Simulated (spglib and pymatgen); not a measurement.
Space group I-43d (No. 220); a = b = c = 9.642 Å, α = β = γ = 90.00°

```csv
atom,site,symmetry,x,y,z
Yb,16c,.3.,0.1754,0.1754,0.1754
Bi,12b,-4..,0.1250,0.5000,0.2500
```

Problem. Which lines does a powder of this crystal give with Cu Kα radiation (λ = 1.54184 Å)?

Solution. Simulated powder pattern, Cu Kα, λ = 1.54184 Å (kinematic, ideal powder, no thermal factors, no anomalous dispersion; the 30 strongest lines at most, above 1 %, up to 2θ = 90°):

```json
[
 {"2θ (°)": "22.59", "I/Imax (%)": "7.9", "hkl": "(211)"},
 {"2θ (°)": "29.29", "I/Imax (%)": "100", "hkl": "(310)"},
 {"2θ (°)": "34.82", "I/Imax (%)": "71", "hkl": "(321)"},
 {"2θ (°)": "41.90", "I/Imax (%)": "17", "hkl": "(420)"},
 {"2θ (°)": "44.05", "I/Imax (%)": "12", "hkl": "(332)"},
 {"2θ (°)": "46.12", "I/Imax (%)": "16", "hkl": "(422)"},
 {"2θ (°)": "48.12", "I/Imax (%)": "19", "hkl": "(431)+(510)"},
 {"2θ (°)": "51.94", "I/Imax (%)": "1.9", "hkl": "(521)"},
 {"2θ (°)": "55.58", "I/Imax (%)": "1.8", "hkl": "(530)"},
 {"2θ (°)": "59.06", "I/Imax (%)": "31", "hkl": "(532)+(611)"},
 {"2θ (°)": "60.75", "I/Imax (%)": "12", "hkl": "(620)"},
 {"2θ (°)": "62.42", "I/Imax (%)": "16", "hkl": "(541)"},
 {"2θ (°)": "65.68", "I/Imax (%)": "4.5", "hkl": "(631)"},
 {"2θ (°)": "67.28", "I/Imax (%)": "6.5", "hkl": "(444)"},
 {"2θ (°)": "68.86", "I/Imax (%)": "2.8", "hkl": "(543)+(710)"},
 {"2θ (°)": "70.42", "I/Imax (%)": "3.9", "hkl": "(640)"},
 {"2θ (°)": "71.97", "I/Imax (%)": "18", "hkl": "(721)+(552)"},
 {"2θ (°)": "73.50", "I/Imax (%)": "5.3", "hkl": "(642)"},
 {"2θ (°)": "78.04", "I/Imax (%)": "4.0", "hkl": "(651)+(732)"},
 {"2θ (°)": "81.02", "I/Imax (%)": "1.2", "hkl": "(741)"},
 {"2θ (°)": "83.97", "I/Imax (%)": "2.6", "hkl": "(653)"},
 {"2θ (°)": "85.45", "I/Imax (%)": "4.3", "hkl": "(822)+(660)"},
 {"2θ (°)": "86.91", "I/Imax (%)": "11", "hkl": "(743)+(750)"},
 {"2θ (°)": "89.85", "I/Imax (%)": "5.4", "hkl": "(752)"}
]
```

Structure: Materials Project mp-23310, relaxed with DFT. By spglib and pymatgen, symprec 0.01 Å.
